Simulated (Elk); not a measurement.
Elk run on InPd (Pm-3m, 2 atoms in the cell): self-consistent single point.

Level of theory: PBE, all-electron FP-LAPW, Elk's shipped species files, APW+lo basis with extra local orbitals (Elk).

The change in words: lattice scaled by 0.98. Reference geometry:
```xyz
2
Lattice="3.3311 0.0000 0.0000 0.0000 3.3311 0.0000 0.0000 0.0000 3.3311" Properties=species:S:1:pos:R:3 pbc="T T T"
In     0.0000     0.0000     0.0000
Pd     1.6656     1.6656     1.6656
```

Reference input (self-consistent single point, DFT, PBE, all-electron FP-LAPW, Elk's shipped species files, APW+lo basis with extra local orbitals): xctype = 20; rgkmax = 8; stype = 0; swidth = 0.00999582 Ha; ngridk = 10 10 10; gmaxvr = 16 1/bohr; nxlo = 2; lorbcnd = true; rmtscf = 0.99; lmaxi = 2; maxscl = 100. This run's input differs from it in these lines:

```diff
@@ -37,5 +37,5 @@
 avec
-    3.3311010000    0.0000000000    0.0000000000
-    0.0000000000    3.3311010000    0.0000000000
-    0.0000000000    0.0000000000    3.3311010000
+    3.2644790000    0.0000000000    0.0000000000
+    0.0000000000    3.2644790000    0.0000000000
+    0.0000000000    0.0000000000    3.2644790000
```

Output, abridged:

```
│ Self-consistent loop started │
│ Loop number : 1 │
 total energy                :     -10921.8449411
│ Loop number : 2 │
 total energy                :     -10922.5970158
RMS change in Kohn-Sham potential (target) :   0.3126173389     (  0.1000000000E-05)
Absolute change in total energy (target)   :   0.7520747002     (  0.1000000000E-03)
│ Loop number : 3 │
 total energy                :     -10926.0306338
RMS change in Kohn-Sham potential (target) :   0.2395632767     (  0.1000000000E-05)
Absolute change in total energy (target)   :    3.621636685     (  0.1000000000E-03)
│ Loop number : 4 │
   [... lines left out ...]
Absolute change in total energy (target)   :   0.2141464993E-03 (  0.1000000000E-03)
│ Loop number : 14 │
 total energy                :     -10930.5538673
RMS change in Kohn-Sham potential (target) :   0.3718980951E-05 (  0.1000000000E-05)
Absolute change in total energy (target)   :   0.4778605944E-04 (  0.1000000000E-03)
│ Loop number : 15 │
 total energy                :     -10930.5537798
RMS change in Kohn-Sham potential (target) :   0.5628576134E-06 (  0.1000000000E-05)
Absolute change in total energy (target)   :   0.9947798935E-04 (  0.1000000000E-03)
Convergence targets achieved

│ Loop number : 16 │

Energies :
 Fermi                       :     0.325919394411
 total energy                :     -10930.5537627

Density of states at Fermi energy :    19.38992268
 (states/Hartree/unit cell)

Estimated indirect band gap :   0.4226716801E-02
 from k-point     56 to k-point     51
Estimated direct band gap   :   0.4884881786E-01
 at k-point     53

Charges :
 core                        :    58.00000000
 valence                     :    37.00000000
 interstitial                :    2.495830518
 muffin-tins (core leakage)
  species :    1 (In)
   atom    1                 :    47.37769278     (  0.1518446137E-03)
  species :    2 (Pd)
   atom    1                 :    45.12647670     (  0.4924704200E-08)
 total in muffin-tins        :    92.50416948
 total calculated charge     :    95.00507063
 total charge                :    95.00000000
 error                       :   0.5070631793E-02

│ Self-consistent loop stopped │
```

The run converged in 16 iterations. The count includes the last loop, which Elk runs after its targets are met. Against the reference run the total energy rises by 7.9 meV/atom.

The starting cell comes from a database of computed structures (which also holds hypothetical and non-ambient phases and stackings), without a prior relaxation at this level. Its lattice was rescaled by a random factor within 2.5 % of one. For this run, on top of that: lattice scaled by 0.98. Spin polarisation is off. Values depend on the basis (sphere radii, cutoffs, local orbitals), which need not be converged. The log's line on a gap gives a spacing of levels on this mesh, which the program prints for metals too.
